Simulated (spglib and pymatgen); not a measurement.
## TaV(Cu$_{3}$S$_{4}$)$_{2}$: a form to analyse

```
CELL_PARAMETERS angstrom
      7.76444     0.00000     0.00000
      0.00000     7.76444     0.00000
      0.00000     0.00000     5.49987
ATOMIC_POSITIONS crystal
  Ta 0.00000 0.00000 0.00000
  V  0.50000 0.50000 0.00000
  Cu 0.25383 0.74617 0.00000
  Cu 0.74617 0.74617 0.00000
  Cu 0.74617 0.25383 0.00000
  Cu 0.25383 0.25383 0.00000
  Cu 0.00000 0.00000 0.50000
  Cu 0.50000 0.50000 0.50000
  S  0.50000 0.26722 0.76586
  S  0.26722 0.50000 0.23414
  S  0.50000 0.73278 0.76586
  S  0.73278 0.50000 0.23414
  S  0.00000 0.75574 0.75665
  S  0.75574 0.00000 0.24335
  S  0.00000 0.24426 0.75665
  S  0.24426 0.00000 0.24335
```

### Question
Give it as an XYZ file.

### Answer

```xyz
16
Lattice="7.7644 0.0000 0.0000 0.0000 7.7644 0.0000 0.0000 0.0000 5.4999" Properties=species:S:1:pos:R:3 pbc="T T T"
Ta     0.0000     0.0000     0.0000
V      3.8822     3.8822     0.0000
Cu     1.9708     5.7936     0.0000
Cu     5.7936     5.7936     0.0000
Cu     5.7936     1.9708     0.0000
Cu     1.9708     1.9708     0.0000
Cu     0.0000     0.0000     2.7499
Cu     3.8822     3.8822     2.7499
S      3.8822     2.0748     4.2121
S      2.0748     3.8822     1.2877
S      3.8822     5.6896     4.2121
S      5.6896     3.8822     1.2877
S      0.0000     5.8679     4.1615
S      5.8679     0.0000     1.3384
S      0.0000     1.8965     4.1615
S      1.8965     0.0000     1.3384
```

The structure is the DFT-relaxed one (GGA, GGA+U or r2SCAN) of Materials Project entry mp-1217849. Analysis: spglib and pymatgen, 0.01 Å.
